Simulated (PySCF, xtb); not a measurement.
C2H9NSn, SMILES C[N](C)[SnH3].

Harmonic wavenumbers (cm⁻¹) from xtb with GFN2-xTB at its own minimum, in rising order: 120, 189, 228, 244, 289, 302, 401, 475, 484, 646, 676, 682, 975, 1057, 1094, 1137, 1193, 1231, 1422, 1430, 1476, 1484, 1506, 1508, 1516, 1747, 1841, 2878, 2880, 2959, 2963, 3002, 3004.

Q: What does PySCF with B3LYP-D3(BJ)/def2-SVP give at its own minimum? (An estimate is asked for; the answer gives what the named calculation found.)

A: 97, 146, 218, 251, 264, 309, 484, 503, 528, 685, 711, 716, 984, 1085, 1116, 1159, 1234, 1265, 1432, 1450, 1450, 1465, 1482, 1497, 1846, 1907, 1918, 2913, 2918, 2995, 2999, 3082, 3083. Paired by order, the mean absolute difference is 46 cm⁻¹ and the zero-point energies are 61.5 and 63.2 kcal/mol.
